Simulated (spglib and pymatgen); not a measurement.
Space group C222 (No. 21); a = 6.2518 Å, b = 10.0918 Å, c = 10.0076 Å, α = 90.00°, β = 90.00°, γ = 90.00°

| atom | site | symmetry | x | y | z |
|---|---|---|---|---|---|
| Y | 2a | 222 | 0.0000 | 0.0000 | 0.0000 |
| Y | 2c | 222 | 0.0000 | 0.5000 | 0.5000 |
| Y | 4k | ..2 | 0.2500 | 0.2500 | 0.7502 |
| Cr | 4k | ..2 | 0.2500 | 0.2500 | 0.2487 |
| Cr | 2d | 222 | 0.5000 | 0.5000 | 0.5000 |
| Cr | 2b | 222 | 0.0000 | 0.5000 | 0.0000 |
| O | 8l | 1 | 0.1751 | 0.5859 | 0.0965 |
| O | 8l | 1 | 0.1744 | 0.0940 | 0.5892 |
| O | 8l | 1 | 0.0736 | 0.1638 | 0.1532 |
| O | 8l | 1 | 0.0768 | 0.3386 | 0.3439 |

Question: Do the factor-group analysis of the Γ-point phonons.

Answer: Point group 222, 24 atoms in the primitive cell, 72 modes. Γ = 14A + 18B1 + 20B2 + 20B3. Acoustic: B1 + B2 + B3. IR active: 17B1 + 19B2 + 19B3. Raman active: 14A + 17B1 + 19B2 + 19B3. Silent: none. (Labels as in phonopy's character tables, standard setting.)

Structure: Materials Project mp-1285565, relaxed with DFT. Analysis: spglib and pymatgen, 0.01 Å.
